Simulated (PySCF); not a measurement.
Gas-phase reaction: 3 GeF2 + S ⇌ 2 GeF3 + GeS

Computed with PySCF (xtb for GFN2) and rigid-rotor harmonic-oscillator thermochemistry at 1 bar. † marks an energy on the PBE0/def2-TZVP geometry and frequencies; other levels use their own. MP2 and CCSD(T) freeze the core. Open shells (unrestricted): S (multiplicity 3), GeF3 (multiplicity 2); the rest are closed-shell singlets. GFN2 has no spin-polarisation term. Spin-orbit splitting is ignored; it lowers the true energy and changes the entropy of S. Ge: all electrons, no relativistic terms. GeF3: computed as isolated molecules; such fragments, hydroxides, amides, oligomers or adducts are transient or little studied in the gas. MP2 isn't extrapolated to the basis-set limit. CCSD(T) isn't extrapolated to the basis-set limit.

ωB97M-V/def2-TZVP† gives ΔH°(298 K) = -61 kJ.

Q: What do MP2/def2-SVP†, GFN2-xTB, CCSD(T)/def2-TZVPP† give?

A: MP2/def2-SVP†: -109 kJ; GFN2-xTB: 215 kJ; CCSD(T)/def2-TZVPP†: -86 kJ. For scale, ΔH°(298 K) is -61 kJ at this level, -69 kJ at ωB97X-V/def2-TZVP†, and runs from -141 to 215 kJ over the 20 levels computed.
